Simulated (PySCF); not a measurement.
A structure optimised at PBE-D3(BJ)/def2-SVP, used in a PySCF frequency run:

```xyz
5

Ge    -0.7688    -0.3007     0.0000
F     -1.4651     0.4979     1.3816
F     -1.4651     0.4979    -1.3816
Br     1.4897     0.0700     0.0000
H     -1.1646    -1.7877     0.0000
```
Charge 0, spin multiplicity 1.

Q: Write its SMILES, formula and point group.

A: [F][GeH]([F])[Br], BrF2GeH, Cs

Q: What are its rotational constants (standard atomic weights)?

A: 5.4860, 1.5667, 1.3459 GHz
